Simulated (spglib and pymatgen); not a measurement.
Space group I4/mmm (No. 139); a = 6.6492 Å, b = 6.6492 Å, c = 5.4271 Å, α = 90.00°, β = 90.00°, γ = 90.00°

```csv
atom,site,symmetry,x,y,z
Lu,2a,4/mmm,0.0000,0.0000,0.0000
Ti,4d,-4m2,0.0000,0.5000,0.2500
Ga,8h,m.2m,0.3028,0.3028,0.0000
```

Task: What layers does a cut along (110) meet, and what is the surface unit cell?

Result: Surface mesh 5.427 Å × 5.429 Å, angle 120.0°, area 25.52 Å². The stacking repeats (up to a lateral shift) every 4.702 Å. Layers (atoms within 0.1 Å grouped), per mesh:

| layer | height (Å) | atoms | gap to next (Å) |
|---|---|---|---|
| 1 | 0.00 | Ga | 0.50 |
| 2 | 0.50 | Ti2 | 0.50 |
| 3 | 0.99 | Ga | 1.85 |
| 4 | 2.85 | Lu Ga2 | 1.85 |

The structure is the DFT-relaxed one (GGA, GGA+U or r2SCAN) of Materials Project entry mp-1025335. (spglib and pymatgen; tolerance 0.01 Å.)
